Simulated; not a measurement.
Job for the program: R-SVWN5/def2-TZVPP on CH6FNSi (SMILES C[SiH](N)F).

Input for the program:
```yaml
crystal:
  periodic: [false, false, false]
  atoms:
    - {symbol: C, position_ang: [1.38117566, -0.18182966, 0.13010827]}
    - {symbol: Si, position_ang: [-0.28531182, 0.59510633, -0.12807981]}
    - {symbol: N, position_ang: [-1.51397181, -0.54313488, 0.19098620]}
    - {symbol: F, position_ang: [-0.30871372, 1.15132038, -1.64529935]}
    - {symbol: H, position_ang: [1.49552758, -1.07395963, -0.49069540]}
    - {symbol: H, position_ang: [2.17871094, 0.51256260, -0.13986900]}
    - {symbol: H, position_ang: [1.51691543, -0.47437548, 1.17267848]}
    - {symbol: H, position_ang: [-0.54405658, 1.77639672, 0.71888076]}
    - {symbol: H, position_ang: [-1.44617217, -1.49904522, -0.12067418]}
    - {symbol: H, position_ang: [-2.47410348, -0.26304117, 0.31196403]}
basis:
  gaussian:
    orbitals: def2-TZVPP
hamiltonian:
  xc: {name: SVWN5}
scf: {lower_state_search: off}
```

It printed:

```
WARN dft: RAYON_NUM_THREADS=1 ignored (pool sized by the plan → 1); use --threads N
Functional definition: SVWN5
these checks for a lower state are left out or cut short: stability, starts, cluster_reference, orbital_swaps, neighbouring_geometries, increment
integrals: 0.13 GiB planned
1133 factors; their error is unknown
mean field: 0.91 GiB planned
mean field evaluation 1: about -13135.5962 eV, gradient 9.7e1 eV
mean field evaluation 2: about -13096.9058 eV, gradient 1.5e2 eV
mean field evaluation 4: about -13152.9651 eV, gradient 1.7e1 eV
mean field evaluation 8: about -13153.5043 eV, gradient 6.2e-2 eV
mean field evaluation 16: about -13153.4789 eV, gradient 4.4e-5 eV
mean field -13153.47892516 eV, -483.3814347513 hartree, gradient 4.7e-6 eV, S^2 0.000000; 0 other end points of the search recorded, 0 dependent functions left out
reference -13153.47896208 eV, -483.3814361083 hartree; 21, 21 occupied and 198, 198 virtual orbitals, 1133 factors
Total energy: -13153.47896208 eV, -483.3814361083 hartree
Checks for a lower state left out: stability, starts, cluster_reference, orbital_swaps, neighbouring_geometries, increment
```

The calculation finished and met its thresholds.

Cost: roughly 1.8 core-seconds.
